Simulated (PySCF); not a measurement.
Al(F) cation (AlF), SMILES [F][Al] (connectivity only; charge and spin as stated), charge +1, multiplicity 2.

Coordinates come from a B3LYP-D3(BJ)/def2-TZVPD optimisation. The multiplicity is an assumed one; other spin states were not compared.

The numbers are results of B3LYP-D3(BJ)/def2-TZVPD (PySCF), not measurements.

Frequencies are harmonic and unscaled.

```tsv
mode	ν (cm⁻¹)	IR (km/mol)	moving atoms (share of kinetic energy)
1	919	79.7	F 59 %, Al 41 %
```
